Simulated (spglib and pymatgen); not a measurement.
The cell below is in an arbitrary setting: basis, origin, orientation and order of atoms are not standard.

```yaml
crystal:
  lattice:
    - [0.00000, -2.95005, 6.19463]
    - [2.55482, 4.42508, 0.00000]
    - [0.00000, 2.95005, 12.38927]
  atoms:
    - { symbol: Co, position: [0.92244, 0.29082, 0.93155] }
    - { symbol: Co, position: [0.68019, 0.26238, 0.21774] }
    - { symbol: Co, position: [0.68019, 0.79082, 0.21774] }
    - { symbol: Co, position: [0.92244, 0.29082, 0.43155] }
    - { symbol: Co, position: [0.16469, 0.79082, 0.64536] }
    - { symbol: Co, position: [0.10781, 0.26238, 0.17380] }
    - { symbol: Co, position: [0.73707, 0.31926, 0.68930] }
    - { symbol: Co, position: [0.16469, 0.31926, 0.64536] }
    - { symbol: Co, position: [0.92244, 0.79082, 0.43155] }
    - { symbol: Ta, position: [0.14103, 0.79082, 0.15014] }
    - { symbol: Ta, position: [0.92244, 0.79082, 0.93155] }
    - { symbol: Ta, position: [0.70385, 0.79082, 0.71296] }
```

Problem. Find the space group, the conventional cell and the occupied Wyckoff positions.

Solution. Trigonal, point group -3m, Pearson symbol hR12; the primitive cell holds 12 atoms. Sites, in one of the equivalent choices of origin:

Space group R-3m, hexagonal axes (No. 166); a = 5.110 Å, b = 5.110 Å, c = 18.584 Å, α = 90.00°, β = 90.00°, γ = 120.00°

```json
[
 {"atom": "Ta", "site": "3a", "symmetry": "-3m", "x": "0.0000", "y": "0.0000", "z": "0.0000"},
 {"atom": "Ta", "site": "6c", "symmetry": "3m", "x": "0.0000", "y": "0.0000", "z": "0.2186"},
 {"atom": "Co", "site": "9e", "symmetry": ".2/m", "x": "0.0000", "y": "0.5000", "z": "0.0000"},
 {"atom": "Co", "site": "18h", "symmetry": ".m", "x": "0.1761", "y": "0.3523", "z": "0.1100"}
]
```

Structure: Materials Project mp-7851, relaxed with DFT. (spglib and pymatgen; tolerance 0.01 Å.)
